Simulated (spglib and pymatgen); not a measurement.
An unreduced description of a crystal follows.

```
LuCuSe2
1.0
    2.00640     3.47519     6.35337
   -2.00640     3.47519     6.35337
    4.01280     0.00000     6.35337
Cu Lu Se
1 1 2
Direct
  0.73102   0.11537   0.36495
  0.12102   0.39203   0.30828
  0.35225   0.49414   0.74372
  0.85463   0.32509   0.90800
```

Question: Find the space group, the conventional cell and the occupied Wyckoff positions.

Answer: Trigonal, point group 3m, Pearson symbol hP4; the primitive cell holds 4 atoms. Sites, in one of the equivalent choices of origin:

Space group P3m1 (No. 156); a = b = 4.0128 Å, c = 6.3534 Å, α = β = 90.00°, γ = 120.00°

```tsv
atom	site	symmetry	x	y	z
Lu	1a	3m.	0.0000	0.0000	0.7985
Cu	1c	3m.	0.6667	0.3333	0.1885
Se	1b	3m.	0.3333	0.6667	0.0649
Se	1c	3m.	0.6667	0.3333	0.5673
```

The structure is the DFT-relaxed one (GGA, GGA+U or r2SCAN) of Materials Project entry mp-677241. By spglib and pymatgen, symprec 0.01 Å.
